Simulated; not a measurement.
# Convergence test for H2 (P1, 4 atoms in the cell)

```
CELL_PARAMETERS angstrom
      2.62348    -2.56691     0.00000
      2.62348     2.56691     0.00000
      0.00000     0.00000     4.14182
ATOMIC_POSITIONS crystal
  H  0.94505 0.04613 0.06493
  H  0.05047 0.95008 0.93556
  H  0.55000 0.45665 0.56181
  H  0.45448 0.54714 0.43770
```

Method of the run: HSE06, default PAW files made with PBE (plane waves).

The starting cell comes from a database of computed structures (which also holds hypothetical and non-ambient phases and stackings), without a prior relaxation at this level. Its atoms were displaced at random from the sites of space group no. 64. In the base run, forces exceed 1 eV/Å. The program's pressure includes its estimate of the finite-basis (Pulay) stress. Another mesh or the band path of this cell gives a smaller gap, so this value is not converged in the mesh.

Held fixed: basis.ecutwfc = 420 eV; hamiltonian.xc = hse06; hamiltonian.pseudopotentials = {kind: paw} (the program's default PAW files); scf.occupations.method = fixed.

ΔF is the free energy per atom less that of the last row (6 6 6).

```json
[
 {"kpoints.mp_grid.grid": "4 4 3", "ΔF (meV/atom)": "0.01", "pressure (GPa)": "1.29", "largest force (eV/Å)": "1.798", "gap on the mesh (eV)": "11.265", "k-points": "26"},
 {"kpoints.mp_grid.grid": "4 4 4", "ΔF (meV/atom)": "0.02", "pressure (GPa)": "1.29", "largest force (eV/Å)": "1.798", "gap on the mesh (eV)": "10.969", "k-points": "36"},
 {"kpoints.mp_grid.grid": "5 5 4", "ΔF (meV/atom)": "0.00", "pressure (GPa)": "1.29", "largest force (eV/Å)": "1.798", "gap on the mesh (eV)": "11.097", "k-points": "51"},
 {"kpoints.mp_grid.grid": "5 5 5", "ΔF (meV/atom)": "0.00", "pressure (GPa)": "1.29", "largest force (eV/Å)": "1.798", "gap on the mesh (eV)": "11.151", "k-points": "63"},
 {"kpoints.mp_grid.grid": "6 6 6", "ΔF (meV/atom)": "0.00", "pressure (GPa)": "1.29", "largest force (eV/Å)": "1.798", "gap on the mesh (eV)": "10.969", "k-points": "112"}
]
```

Energy within 5 meV/atom of the last row: from kpoints.mp_grid.grid = 4 4 3 on, the coarsest one.

Largest force within 0.01 eV/Å of the last row: from kpoints.mp_grid.grid = 4 4 3 on, the coarsest one. The value it settles on is 1.798 eV/Å at this level of theory and with the other settings as held.

The gap is read on the k-point mesh of the run and can differ from the gap over the whole zone at this level.

Keys are those of the program.
